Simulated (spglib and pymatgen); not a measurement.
# Mo$_{2}$WS$_{6}$ structure problem

Consider the following.

```
Mo2WS6
1.0
    3.18413     0.00000     0.00000
   -1.59206     2.75754     0.00000
    0.00000     0.00000    28.36235
Mo W S
2 1 6
Direct
  0.33333   0.66667   0.76912
  0.33333   0.66667   0.23088
  0.66667   0.33333   0.00000
  0.33333   0.66667   0.05501
  0.33333   0.66667   0.94499
  0.66667   0.33333   0.71444
  0.66667   0.33333   0.28556
  0.66667   0.33333   0.17617
  0.66667   0.33333   0.82383
```

### Question
Find the space group, the conventional cell and the occupied Wyckoff positions.

### Answer
Hexagonal, point group -6m2, Pearson symbol hP9; the primitive cell holds 9 atoms. Sites, in one of the equivalent choices of origin:

Space group P-6m2 (No. 187); a = b = 3.184 Å, c = 28.362 Å, α = β = 90.00°, γ = 120.00°

| atom | site | symmetry | x | y | z |
|---|---|---|---|---|---|
| Mo | 2h | 3m. | 0.3333 | 0.6667 | 0.2309 |
| W | 1e | -6m2 | 0.6667 | 0.3333 | 0.0000 |
| S | 2h | 3m. | 0.3333 | 0.6667 | 0.0550 |
| S | 2i | 3m. | 0.6667 | 0.3333 | 0.2856 |
| S | 2i | 3m. | 0.6667 | 0.3333 | 0.1762 |

Structure: Materials Project mp-1025911, relaxed with DFT. Worked out with spglib and pymatgen to 0.01 Å.
